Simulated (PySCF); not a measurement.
Gas-phase reaction: 3 Sr(OH)2 → 3 SrOH + HO2 + H2O

Computed with PySCF and rigid-rotor harmonic-oscillator thermochemistry at 1 bar. The comparison is the NASA 1993 polynomial table, which mixes measured and estimated data. † marks an energy on the PBE0/def2-TZVP geometry and frequencies; other levels use their own. CCSD(T) freezes the core. Open shells (unrestricted): SrOH (multiplicity 2), HO2 (multiplicity 2); the rest are closed-shell singlets. Sr: scalar-relativistic def2 core potential, no spin-orbit coupling. CCSD(T) isn't extrapolated to the basis-set limit; its ΔH°(298 K) is 875.6 kJ in def2-SVP and 903.2 kJ in def2-TZVPP. The harmonic model lacks anharmonicity and excited electronic states, which grow with temperature; levels with a mode under 35 cm⁻¹ are left out. Soft modes under 120 cm⁻¹ make the harmonic entropy rough for Sr(OH)2. The table's entry may be an old estimate for Sr(OH)2, SrOH, HO2 (not checked at source).

log10 K (1 bar standard state):

```tsv
T (K)	table	CCSD(T)/def2-TZVPP†	PBE0/def2-SVP†	PBE0/def2-TZVP	LDA/def2-TZVP†	ωB97X-V/def2-TZVP†
500	-85.9	-81.1	-79.9	-78.5	-82.9	-85.5
600	-69.6	-65.5	-64.4	-63.3	-67.0	-69.1
1400	-23.5	-21.3	-20.9	-20.4	-22.0	-22.9
1600	-19.3	-17.3	-16.9	-16.5	-17.8	-18.6
2000	-13.4	-11.6	-11.3	-11.0	-12.0	-12.7
```
Ten kJ in ΔG° is worth 1.04 decades in K at 500 K and 0.26 at 2000 K.
